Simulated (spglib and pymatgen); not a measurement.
Here is the system:

```cif
data_Ce2I8Nd2
_chemical_formula_sum 'Ce2 Nd2 I8'
_space_group_name_H-M_alt 'P 1'
_space_group_IT_number 1
_cell_length_a 8.90600
_cell_length_b 8.90600
_cell_length_c 7.68065
_cell_angle_alpha 110.660
_cell_angle_beta 110.660
_cell_angle_gamma 110.207
loop_
_space_group_symop_operation_xyz
  'x, y, z'
loop_
_atom_site_label
_atom_site_type_symbol
_atom_site_fract_x
_atom_site_fract_y
_atom_site_fract_z
_atom_site_occupancy
Ce1 Ce 0.50540 0.49460 0.75000 1
Ce2 Ce 0.49460 0.50540 0.25000 1
Nd1 Nd 0.86932 0.13068 0.75000 1
Nd2 Nd 0.13068 0.86932 0.25000 1
I1 I 0.12559 0.24579 0.25530 1
I2 I 0.87441 0.75421 0.74470 1
I3 I 0.75421 0.87441 0.24470 1
I4 I 0.24579 0.12559 0.75530 1
I5 I 0.44461 0.80615 0.58976 1
I6 I 0.55539 0.19385 0.41024 1
I7 I 0.19385 0.55539 0.91024 1
I8 I 0.80615 0.44461 0.08976 1
```

Problem. Determine the space group and list the independent atoms.

Solution. Monoclinic, point group 2/m, Pearson symbol mS24; the primitive cell holds 12 atoms. Sites, in one of the equivalent choices of origin:

Space group C2/c (No. 15); a = 10.1901 Å, b = 14.6092 Å, c = 7.6806 Å, α = γ = 90.00°, β = 128.08°

```csv
atom,site,symmetry,x,y,z
Ce,4e,2,0.0000,0.4946,0.2500
Nd,4e,2,0.0000,0.1307,0.2500
I,8f,1,0.3143,0.4399,0.2447
I,8f,1,0.1254,0.6808,0.0898
```

Structure: Materials Project mp-570728, relaxed with DFT. (spglib and pymatgen; tolerance 0.01 Å.)
